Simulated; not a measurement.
```cif
data_Rh12Si4
_chemical_formula_sum 'Si4 Rh12'
_space_group_name_H-M_alt 'Fm-3m'
_space_group_IT_number 225
_space_group_name_Hall '-F 4 2 3'
_cell_length_a 6.04668
_cell_length_b 6.04668
_cell_length_c 6.04668
_cell_angle_alpha 90.000
_cell_angle_beta 90.000
_cell_angle_gamma 90.000
loop_
_atom_site_label
_atom_site_type_symbol
_atom_site_symmetry_multiplicity
_atom_site_Wyckoff_symbol
_atom_site_fract_x
_atom_site_fract_y
_atom_site_fract_z
_atom_site_occupancy
Si1 Si 4 a 0.00000 0.00000 0.00000 1
Rh1 Rh 4 b 0.50000 0.50000 0.50000 1
Rh2 Rh 8 c 0.25000 0.25000 0.25000 1
```

Q: What layers does a cut along (111) meet, and what is the surface unit cell?

A: Surface mesh 4.276 Å × 4.276 Å, angle 120.0°, area 15.83 Å². The stacking repeats (up to a lateral shift) every 3.491 Å. Layers (atoms within 0.1 Å grouped), per mesh:

```csv
layer,height (Å),atoms,gap to next (Å)
1,0.00,Si,0.87
2,0.87,Rh,0.87
3,1.75,Rh,0.87
4,2.62,Rh,0.87
```

Cell and atoms are relaxed ones (PBE, not spin-polarised, no dispersion term). The cell is a decorated prototype, which may or may not be a known phase. By spglib and pymatgen, symprec 0.01 Å.
